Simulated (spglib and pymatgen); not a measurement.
Film: PrCoGe2, Cmcm (No. 63), a = 4.2708 Å, b = 16.6131 Å, c = 4.2129 Å, α = β = γ = 90.00°.

Substrate: Al2O3, R-3c, hexagonal axes (No. 167), a = b = 4.8050 Å, c = 13.1162 Å, α = β = 90.00°, γ = 120.00°; face (001).

Q: Find a small coincidence cell for low-index faces of PrCoGe2 on Al2O3 (001), and its misfit.

A: This is not unique; one that fits is lattice matching after Zur and McGill, cells up to 250 Å², about 3 % in length and 1 % in angle, strain as put on the film; geometry alone, chemistry at the interface ignored.

| film face | film meshes | substrate meshes | area (Å²) | side 1 (Å) | side 2 (Å) | angle (°) | strain 1 (%) | strain 2 (%) |
|---|---|---|---|---|---|---|---|---|
| (100) | 2 | 7 | 140.0 | 8.32 | 17.32 | 76.1 | -1.2 | +1.1 |
| (010) | 8 | 7 | 140.0 | 8.32 | 17.32 | 76.1 | -1.2 | -1.5 |
| (001) | 4 | 7 | 140.0 | 8.32 | 17.32 | 76.1 | -3.0 | +1.4 |
| (110) | 4 | 7 | 140.0 | 8.32 | 17.32 | 76.1 | -1.2 | -1.9 |

Al2O3: The structure is the DFT-relaxed one (GGA, GGA+U or r2SCAN) of Materials Project entry mp-1143.

The structure is the DFT-relaxed one (GGA, GGA+U or r2SCAN) of Materials Project entry mp-1079064. By spglib and pymatgen, symprec 0.01 Å.
